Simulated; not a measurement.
# Phonons of InAg (Pm-3m) against volume, part 2 of 2

Wanted: mode Grüneisen parameters of InAg (Pm-3m).

DFT PBEsol, scalar-relativistic, plane waves, PAW; PAW set soft_1.

So far, highest frequency on the path or at a solved wavevector (cm⁻¹): step 2 (phonons on a q mesh) 137; step 4 (phonons at the other volume, volume ratio 0.97) 148.

**5. Relaxing at another volume, volume ratio 1.03**

The volume is scaled by 1.03 and held; symmetry leaves nothing to relax, so this is a single point. The modes can then be followed against volume.

input.yaml reads:

```yaml
crystal:
  lattice:
    - [3.4581876293, 0.0, 0.0]
    - [0.0, 3.4581876293, 0.0]
    - [0.0, 0.0, 3.4581876293]
  atoms:
    - { symbol: In, position: [0.5, 0.5, 0.5] }
    - { symbol: Ag, position: [0.0, 0.0, 0.0] }
kpoints:
  mp_grid: { grid: [12, 12, 12] }
hamiltonian:
  xc: pbesol
  pseudopotentials: { kind: paw, paw: { folder: soft_1 }, xc_functional: pbe }
scf:
  occupations: { method: methfessel_paxton, width: 0.2 }
output:
  forces: true
  stress: true
  eigenvalues: true
```

Launch:

```sh
$ dft run input.yaml --threads 4 --pin off --max-ram 10240MiB --backend cpu --events-out ev --progress --plain --runs-dir out
```

Numbers of over 12 decimals in the logs are rounded to 6 here.

Log:

```text
[...]
Crystal: 2 atoms, lattice volume = 41.357 Å³
Basis set: ecut = 420 eV, 799 PW (Γ), exchange–correlation on 48×48×48 points (8 copies of the dense FFT grid, shifted against one another)
Bands: 20, of which v1, the nominal top of the filled ones, is band 16 counted from 1 (15 counted from 0)
Symmetry: 48 space group operations
[...]
k-points: 84 of 1728
[...]
--- Band table (eV; the first three rows and the last of 84) ---
  k-point 0: bands = [... 12 lower, 9.3032, 9.3032, 9.3032, 17.0302, 17.0302, 17.0302, 20.0454, 22.2394]
  k-point 1: bands = [... 12 lower, 9.2660, 9.2660, 9.3011, 16.1471, 17.1867, 17.1867, 20.4879, 22.2589]
  k-point 2: bands = [... 12 lower, 9.1681, 9.1681, 9.2954, 14.5681, 17.6410, 17.6410, 20.8892, 22.3174]
  k-point 83: bands = [... 12 lower, 9.6591, 9.6591, 12.7011, 16.1953, 16.1953, 16.1953, 16.4306, 16.4306]
[key lines of the parts left out:]
SCF converged after 8 iterations
Free energy (F): -13047.703529 eV
Fermi energy:    13.935082 eV
P = ⅓ Tr σ = -1.9488 GPa (-19.488 kbar)
```

Wall time 1.1 s (4 threads of Arm Neoverse V1, shared host); peak memory 0.36 GiB; 3.6 s of CPU time.

Numbers from this step:

```yaml
pressure: -1.949 GPa
volume_per_atom: 20.68 Å³
```

The run ends at a pressure of -1.95 GPa.

**6. Phonons at the other volume, volume ratio 1.03**

The phonons are repeated at this volume on the same k and q meshes.

input.yaml: that of step 5 with these lines changed.

```diff
@@ -16,4 +16,11 @@
 output:
-  forces: true
-  stress: true
   eigenvalues: true
+phonons:
+  method: dfpt
+  qmesh: [4, 4, 4]
+  temperatures: { t_max: 1000, t_step: 50 }
+  qpath:
+    path:
+      - [[0.0, 0.0, 0.0], [0.0, 0.5, 0.0], [0.5, 0.5, 0.0], [0.0, 0.0, 0.0], [0.5, 0.5, 0.5], [0.0, 0.5, 0.0]]
+      - [[0.5, 0.5, 0.5], [0.5, 0.5, 0.0]]
+    npoints: 10
```

Log:

```text
[...]
Crystal: 2 atoms, lattice volume = 41.357 Å³
Basis set: ecut = 420 eV, 799 PW (Γ), exchange–correlation on 48×48×48 points (8 copies of the dense FFT grid, shifted against one another)
Bands: 20, of which v1, the nominal top of the filled ones, is band 16 counted from 1 (15 counted from 0)
Symmetry: 48 space group operations
k-points: 84 of 1728
[...]
k-point 83: bands = [... 12 lower, 9.6592, 9.6592, 12.7011, 16.1954, 16.1954, 16.1954, 16.4306, 16.4306]
[...]
ASR residual: 1.433e-5 → 0.000e0 eV/Å²; symmetrization residual: 2.141e-5 eV/Å²
  ASR residual per site (eV/Å²): 6.61e-6 1.43e-5
  Γ frequencies (cm⁻¹): 0.00 0.00 0.00 96.67 96.67 96.67
--- Phonons (arbitrary-q DFPT): 10 irreducible q on the 4×4×4 mesh ---
[...]
interpolated dispersion: 62 rows × 6 modes
[...]
[key lines of the parts left out:]
SCF converged after 10 iterations
Free energy (F): -13047.703529 eV
Fermi energy:    13.935099 eV
```

It took 4.9 min on 4 threads; peak memory 2 GiB; 19 min of CPU time.

This step gave:

```yaml
sum_rule_residual_before_enforcement: 1.43e-5 eV/Å²
lowest_frequency_on_the_path: -45.29 cm⁻¹
highest_frequency_on_the_path_or_at_a_solved_wavevector: 127 cm⁻¹
highest_optical_mode_at_the_zone_centre_no_lo_to_term: 96.67 cm⁻¹
lowest_optical_zone_centre_mode: 96.67 cm⁻¹
lowest_mode_on_the_q_mesh_acoustic_modes_at_gamma_apart: -45.29 cm⁻¹
```

The highest optical mode at the zone centre (no LO-TO term) is 96.7 cm⁻¹, -8.6 cm⁻¹ against the base run.

**7. Grüneisen parameters**

The Grüneisen parameter of a mode is minus the logarithmic change of its frequency with volume, −d ln ω / d ln V; weighted by heat capacity it gives the expansion.

Numbers from this step:

- bulk modulus: 72 GPa

The phonon branches at the labelled points (cm⁻¹):

```tsv
point	branch 1	branch 2	branch 3	branch 4	branch 5	branch 6
Γ	0	0	0	105	105	105
halfway	32	32	55	95	95	111
X	63	63	73	73	76	113
halfway	22	44	72	74	119	130
M	-47	-47	72	72	137	137
halfway	-27	48	68	88	102	122
Γ	0	0	0	105	105	105
halfway	27	27	54	112	112	116
R	66	66	66	99	99	99
halfway	-15	39	64	90	120	125
X	63	63	73	73	76	113
jump to R	66	66	66	99	99	99
halfway	10	10	71	91	126	126
M	-47	-47	72	72	137	137
```

The same for volume x 0.97:

```tsv
point	branch 1	branch 2	branch 3	branch 4	branch 5	branch 6
Γ	0	0	0	114	114	114
X	69	69	79	79	85	122
M	-49	-49	79	79	148	148
Γ	0	0	0	114	114	114
R	74	74	74	106	106	106
X	69	69	79	79	85	122
R	74	74	74	106	106	106
M	-49	-49	79	79	148	148
```

The same for volume x 1.03:

```tsv
point	branch 1	branch 2	branch 3	branch 4	branch 5	branch 6
Γ	0	0	0	97	97	97
X	56	56	67	67	68	106
M	-45	-45	65	65	127	127
Γ	0	0	0	97	97	97
R	59	59	59	92	92	92
X	56	56	67	67	68	106
R	59	59	59	92	92	92
M	-45	-45	65	65	127	127
```

The first set of phonon branches as a text plot (rows in cm⁻¹):

```
    144 |
    135 |           *******                                   ***
    127 |          ***   ****              *        ***      *
    119 |         *          **         *** *     **** **   *
    111 |  ******* *       **  **    ******* *   *    *  * *
    103 |***      *          *  *****  *    ******     *  *
     94 |   **                **    ***           ***      ***
     86 |     *  *         ***                       *  *
     78 |      ** ***    **                           ****    **
     70 |     * **********   **      ***      ****   *** ********
     62 |    * ****       ***  *             *  * ***  ****
     53 |   *      *       **       *   *   **   *    *
     45 |     *   *          *  *        ***     *   * *   *
     37 |  * *     *      *   *          ****     ***
     29 | * *       *          *   *    *         *   *     *
     21 |  *                    **
     13 |**                      *     *             *       *
      4 |*                                         *
     -4 |                        ******
    -12 |            *   *      *                   *
    -20 |           *          *
    -28 |                  ****
    -37 |            ** ***                                   *
    -45 |             ***                                      **
         Γ      X      M          Γ            R        X|R     M
```

**8. Summary of results**

```yaml
bulk_modulus: 72 GPa
```

**Reading.** No expansion is given, because modes are imaginary at one volume or more. The highest optical mode at Γ goes from 114 to 97 cm⁻¹ as the cell grows, a Grüneisen parameter of 2.79. Branches are matched by rank, so values near crossings are rough. With no gap, or one that is small against the smearing, the frequencies hang on the k mesh and the smearing, most of all near Kohn anomalies. The PAW files were made for PBE and serve the other functionals too.

[Logs are printed without paths, hosts, clocks, repeated set-up lines and the standing remarks that a program may print on its own settings, such as how far it seeks lower states.]

[Hosts, paths, dates, database ids (printed as entryN), source tags and the programs' standing remarks are cut or masked in the printed files.]
